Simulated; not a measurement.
Job for the program: U-PBE/cc-pVTZ on CHF3 (SMILES FC(F)F), a point of a bond scan (R = 0.981 Å).

Input for the program:
```yaml
crystal:
  periodic: [false, false, false]
  atoms:
    - {symbol: F, position_ang: [1.11385345, -0.58534346, -0.10253967]}
    - {symbol: C, position_ang: [0.00642121, 0.02741019, 0.33826931]}
    - {symbol: F, position_ang: [-1.05857462, -0.68586080, -0.05315646]}
    - {symbol: F, position_ang: [-0.06256475, 1.24010295, -0.22812539]}
    - {symbol: H, position_ang: [0.02498344, 0.10664664, 1.31612695]}
basis:
  gaussian:
    orbitals: cc-pVTZ
hamiltonian:
  xc: {name: PBE}
magnetization: {spin_polarized: true, initial_magnetization: 0}
```

Output:

```
WARN dft: RAYON_NUM_THREADS=1 ignored (pool sized by the plan → 1); use --threads N
Functional definition: PBE
integrals: 0.04 GiB planned
662 factors; their error is unknown
mean field: 0.42 GiB planned
mean field evaluation 1: about -9196.7958 eV, gradient 2.6e1 eV
mean field evaluation 2: about -9195.4996 eV, gradient 3.5e1 eV
mean field evaluation 4: about -9198.4347 eV, gradient 1.2e0 eV
mean field evaluation 8: about -9198.4009 eV, gradient 1.7e-1 eV
mean field evaluation 16: about -9198.4010 eV, gradient 1.3e-5 eV
mean field -9198.40095190 eV, -338.0350000822 hartree, gradient 1.3e-5 eV, S^2 0.000000; 0 other end points of the search recorded, 0 dependent functions left out
reference -9198.40096923 eV, -338.0350007191 hartree; 17, 17 occupied and 117, 117 virtual orbitals, 662 factors
Total energy: -9198.40096923 eV, -338.0350007191 hartree
```

The run converged.

Cost: around 2.0 core-seconds (rough).
